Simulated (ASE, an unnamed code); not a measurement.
A thermal frame of composition Mg2Zn, cell Mg32Zn16, held well above this temperature first, at a temperature that wasn't checked against the liquidus, so perhaps supercooled [in the CHGNet run: it was liquid; mean temperature 654 K (target 670 K); density 2.83 g/cm³, volume +6 % from the start cell's], from MD with the machine-learned potential CHGNet 0.3.0 in ASE at 670 K. All values below come from PBE (plane waves, PAW; the unnamed code).

| Property | Value |
|---|---|
| plane-wave cutoff | 420 eV |
| k-points | one point, (1/4, 1/4, 1/4) |
| Fermi-Dirac width | 0.086 eV |
| spin | not polarised; no spin-orbit coupling |

A check of the k-sampling: on the last frame of the same run a denser mesh moved the PBE forces by 0.056 eV/Å rms, the static pressure by -0.14 GPa and the free energy by -14 meV/atom. CHGNet's forces on these frames are only 0.83 times the DFT ones, so the atoms are displaced more than DFT's own dynamics would at this temperature.

```xyz
48
Lattice="10.2245 0.0000 0.0000 0.0000 10.2245 0.0000 0.0000 0.0000 10.2245" Properties=species:S:1:pos:R:3:forces:R:3 pbc="T T T"
Mg   -2.1086    6.8256    4.5692   0.219  -0.341  -0.004
Mg    3.0170    4.7921    7.4644   0.413  -0.020   0.043
Mg    0.3008    5.7547    7.2385  -0.541   0.036  -0.035
Mg    8.1451    3.6321    5.6521  -0.717   0.193  -0.142
Mg    6.4067    6.4276    1.6528   0.023   0.355  -0.295
Mg   -0.9082    2.3722    1.9057  -0.636  -0.356  -0.492
Mg    5.3382    1.2890    0.9777   0.029   0.254   0.328
Mg    4.7456    2.8327    5.8638   1.122  -0.643   0.360
Mg    1.2374    2.5614   -0.8466   0.839   0.581  -1.005
Mg   -1.1089    4.5426   -0.6178   0.159   0.016  -0.057
Mg    9.2158    7.7499   10.0669  -0.441   0.232  -0.735
Mg    1.5882    3.7694    1.4724   0.028   1.031   1.531
Mg   -0.3739   10.6951    9.5856   0.252  -0.881   0.442
Mg    3.5859    6.0660    2.7849  -0.474   0.009   0.229
Mg    4.4528   -1.3980    2.5639   0.079   0.045  -0.115
Mg    0.6349    1.5286    4.0036  -0.063  -0.268   0.092
Mg    3.5170    9.7134   -0.3142  -0.760  -0.042  -0.372
Mg    3.7535    7.4234    5.9995  -0.132  -0.409  -0.465
Mg    7.6480    9.6211    2.0938   0.297  -0.086  -0.422
Mg    3.4260    1.2066    3.7743   0.972   0.138  -0.728
Mg    7.2483    1.0636    8.8222  -0.411   0.815  -0.385
Mg    6.4817    9.1711    4.8382   0.029   0.361   0.139
Mg    2.0408    6.7960   10.2453  -0.246  -0.438  -0.276
Mg    0.9518    7.0294    4.6077   0.206  -0.277  -0.336
Mg    6.1657    4.1209    8.2286   0.083   0.115   0.141
Mg    2.1058    2.0571    6.4832  -0.157  -0.582   0.388
Mg    0.2850    9.0511    7.0517   0.008  -0.124  -0.038
Mg    1.3888    8.8877    2.0107  -0.443   0.060   0.301
Mg    4.7527    7.1095    8.8491   0.170  -0.565  -0.317
Mg    4.5713   -0.2676    6.9530  -0.055   0.590   0.387
Mg    4.0739    4.2272    0.1462   0.352   0.165   0.016
Mg    5.2143    3.6293    2.9568   0.044   0.235  -0.066
Zn    8.7509    0.8509    5.8707  -1.028  -0.604  -0.324
Zn    7.0975    3.6587    0.8264  -0.875  -0.517  -0.539
Zn   -0.4350    2.3425    7.3361  -0.027   0.387   0.908
Zn    9.5527    9.3879    4.1744   0.000  -0.430  -0.114
Zn   -0.2909    6.1716    1.8084   0.234  -0.103   0.427
Zn   -4.0974   -1.2171   -0.3610   0.686   0.147   0.578
Zn    5.6533    5.2288    5.1821   0.242   0.747   0.151
Zn    2.7833    3.7733    4.4734  -0.408   0.781  -0.229
Zn    2.0685    1.1784    1.2252   0.125  -0.187   0.279
Zn    4.1465    2.0618   -1.6006  -0.156  -0.056  -0.295
Zn    7.3973    8.9580    7.5230   0.111  -0.091  -0.013
Zn    2.1711    9.5176    4.8414  -0.221  -0.564   0.385
Zn    8.0675    4.5967    2.7970   0.408   0.050   0.815
Zn    7.5283    6.4229    7.4779   0.267  -0.127  -0.125
Zn    6.7387    1.6348    3.7125   0.274  -0.206   0.284
Zn    0.2643    4.1523    4.4993   0.121   0.570  -0.300
```

```
Item                                                                                       Result
---------------------------------------------------------------------------  --------------------
free energy on this k-sampling (the code's own zero, frozen cores included)          -114659.9 eV
static pressure (no kinetic part)                                                       -0.37 GPa
rms force component                                                                    0.436 eV/Å
largest force                                                                1.85 eV/Å on atom 12
```
